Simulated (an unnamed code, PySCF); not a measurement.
Species: Si2H4, net charge 1, doublet state. 
Coordinates optimised at B3LYP-D3(BJ)/def2-TZVP (unnamed code):
```xyz
6

Si    -1.1190    -0.0475    -0.0088
Si     1.1190     0.0475     0.0088
H     -1.9058     1.1891    -0.1020
H     -1.7996    -1.3464     0.0730
H      1.9058    -1.1891     0.1020
H      1.7996     1.3464    -0.0730
```
Charge +1, spin multiplicity 2.

Total electronic energies in hartree. Correlated levels leave the core frozen unless marked. UHF or UKS for open shells. Spin-orbit coupling is left out. No relativistic terms. Basis-set limits of correlation are two-point, X^-3; Hartree-Fock from the larger set. [CCSD(T)-MP2]/basis is that difference in the basis named.

| level | program | energy (Eh) |
|---|---|---|
| HF/6-31G* | unnamed code | -579.82996 |
| revPBE/def2-TZVPD | unnamed code | ? |
| TPSS-D3(BJ)/def2-TZVPD | PySCF + dftd3 | ? |
| PBE0/def2-TZVPD | unnamed code | -580.79616 |
| RI-MP2/aug-cc-pV(Q+d)Z | unnamed code | -580.12511 |
| RI-MP2/CBS(def2-TZVPPD,def2-QZVPPD) | unnamed code | -580.1353 |
| SCS-MP2/def2-TZVPP | unnamed code | -580.10867 |
| CCSD(T)/cc-pVTZ | unnamed code | -580.14799 |
| RI-MP2/CBS(aug-cc-pV(T+d)Z,aug-cc-pV(Q+d)Z)+[CCSD(T)-MP2]/aug-cc-pV(T+d)Z | unnamed code | -580.1844 |

Task: What belongs in the gaps?

Result: 
- revPBE/def2-TZVPD, energy (Eh): -580.92962
- TPSS-D3(BJ)/def2-TZVPD, energy (Eh): -581.10635
